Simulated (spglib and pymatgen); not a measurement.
A powder of Ti3Al2NiN is cubic.

Simulated powder pattern, Mo Kα, λ = 0.71073 Å (kinematic, ideal powder, no thermal factors, no anomalous dispersion; the 18 strongest lines at most, above 1 %, up to 2θ = 45°):

| 2θ (°) | I/Imax (%) |
|---|---|
| 12.43 | 12 |
| 15.65 | 32 |
| 17.61 | 40 |
| 18.69 | 100 |
| 20.36 | 42 |
| 21.30 | 5.1 |
| 21.61 | 5.2 |
| 23.92 | 18 |
| 25.00 | 7.0 |
| 29.63 | 9.1 |
| 30.75 | 36 |
| 31.40 | 12 |
| 31.61 | 6.7 |
| 32.45 | 4.3 |
| 33.07 | 5.5 |
| 36.22 | 19 |
| 37.89 | 8.8 |
| 44.04 | 11 |

Index the lines and give the lattice centring and cell parameters.

Centring F, a = 11.374 Å, b = 11.374 Å, c = 11.374 Å, α = 90.00°, β = 90.00°, γ = 90.00°. Lines: 12.43° (222), 15.65° (331), 17.61° (422), 18.69° (511)+(333), 20.36° (440), 21.30° (531), 21.61° (442), 23.92° (622), 25.00° (444), 29.63° (733), 30.75° (660)+(822), 31.40° (555)+(751), 31.61° (662), 32.45° (840), 33.07° (753)+(911), 36.22° (933)+(771), 37.89° (10 2 2)+(666), 44.04° (884)+(12 0 0). The structure behind the pattern has space group Fd-3m, origin choice 1 (No. 227); the lines alone need not fix it.

The structure is the DFT-relaxed one (GGA, GGA+U or r2SCAN) of Materials Project entry mp-542028. By spglib and pymatgen, symprec 0.01 Å.
